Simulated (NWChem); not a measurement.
A series in which one site is exchanged, each optimised at PBE0/def2-SVP with NWChem, gas phase unless a solvent is named. All stand in one matching conformer (torsions within 35°), which need not be the lowest. This build's default masses of Se (78.918 u) and Br (79.917 u) are each other's, which moves their modes by up to 0.6 %. For some, no frequency run checked for a minimum. def2 effective core potentials on Te; no spin-orbit coupling.

A: C[S][Zn][OH] (CH4OSZn; site = Zn)
B: [OH][Be][S]C (CH₄BeOS; site = Be)
C: CS[Te]O (CH4OSTe; site = Te)
D: CS[Se]O (CH4OSSe; site = Se)

| quantity | A | B | C | D |
|---|---|---|---|---|
| dipole (D), PBE0/def2-SVP | 1.86 | ? | 3.01 | 0.69 |
| orbital gap (eV), PBE0/def2-SVP | 5.92 | ? | 4.98 | 6.07 |
| vertical ionisation energy, ΔSCF, PBE/def2-SVP (eV) | 8.63 | ? | 8.20 | 8.64 |
| lowest singlet excitation, PBE/def2-SVPD, TDA (eV) | 3.96 | ? | 3.24 | 4.00 |

Question: Some entries are withheld; supply them.

Answer: 
- dipole (D), PBE0/def2-SVP, B: 2.20
- orbital gap (eV), PBE0/def2-SVP, B: 6.87
- vertical ionisation energy, ΔSCF, PBE/def2-SVP (eV), B: 8.96
- lowest singlet excitation, PBE/def2-SVPD, TDA (eV), B: 4.72
